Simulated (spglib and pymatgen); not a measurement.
TmAlZn: a form to analyse

An unreduced description of a crystal follows.

```
CELL_PARAMETERS angstrom
      2.20589     3.82070     0.00000
      2.20589     3.82070    -7.00782
     -6.61766     3.82070     7.00782
ATOMIC_POSITIONS crystal
  Al 0.81944 0.13872 0.33754
  Al 0.98610 0.97205 0.67087
  Al 0.81944 0.63872 0.83754
  Al 0.98610 0.47205 0.17087
  Tm 0.40277 0.05538 0.50420
  Tm 0.90277 0.05538 0.00420
  Tm 0.90277 0.55538 0.50420
  Tm 0.40277 0.55538 0.00420
  Zn 0.31944 0.13872 0.83754
  Zn 0.31944 0.63872 0.33754
  Zn 0.48610 0.47205 0.67087
  Zn 0.48610 0.97205 0.17087
```

Question: Reduce this cell to its standard setting and name the space group.

Answer: Hexagonal, point group 6/mmm, Pearson symbol hP6; the primitive cell holds 6 atoms. Sites, in one of the equivalent choices of origin:

Space group P6₃/mmc (No. 194); a = 4.412 Å, b = 4.412 Å, c = 7.008 Å, α = 90.00°, β = 90.00°, γ = 120.00°

```csv
atom,site,symmetry,x,y,z
Tm,2a,-3m.,0.0000,0.0000,0.0000
Al,2c,-6m2,0.3333,0.6667,0.2500
Zn,2d,-6m2,0.6667,0.3333,0.2500
```

The structure is the DFT-relaxed one (GGA, GGA+U or r2SCAN) of Materials Project entry mp-1077423. Worked out with spglib and pymatgen to 0.01 Å.
